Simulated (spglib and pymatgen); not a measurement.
**LiVCuO4 in Imma**

```cif
data_Cu4Li4O16V4
_chemical_formula_sum 'Li4 V4 Cu4 O16'
_space_group_name_H-M_alt 'Imma'
_space_group_IT_number 74
_space_group_name_Hall '-I 2b 2'
_cell_length_a 5.75157
_cell_length_b 6.20881
_cell_length_c 8.71915
_cell_angle_alpha 90.000
_cell_angle_beta 90.000
_cell_angle_gamma 90.000
loop_
_atom_site_label
_atom_site_type_symbol
_atom_site_symmetry_multiplicity
_atom_site_Wyckoff_symbol
_atom_site_fract_x
_atom_site_fract_y
_atom_site_fract_z
_atom_site_occupancy
Li1 Li 4 b 0.00000 0.00000 0.50000 1
V1 V 4 e 0.00000 0.25000 0.21044 1
Cu1 Cu 4 d 0.25000 0.25000 0.75000 1
O1 O 8 i 0.24732 0.25000 0.09652 1
O2 O 8 h 0.00000 0.04555 0.72789 1
```

**Question.** Do the factor-group analysis of the Γ-point phonons.

**Answer.** Point group mmm, 14 atoms in the primitive cell, 42 modes. Γ = 5Ag + 2B1g + 4B2g + 4B3g + 4Au + 9B1u + 7B2u + 7B3u. Acoustic: B1u + B2u + B3u. IR active: 8B1u + 6B2u + 6B3u. Raman active: 5Ag + 2B1g + 4B2g + 4B3g. Silent: 4Au. (Labels as in phonopy's character tables, standard setting.)

Structure: Materials Project mp-1105144, relaxed with DFT. Analysis: spglib and pymatgen, 0.01 Å.
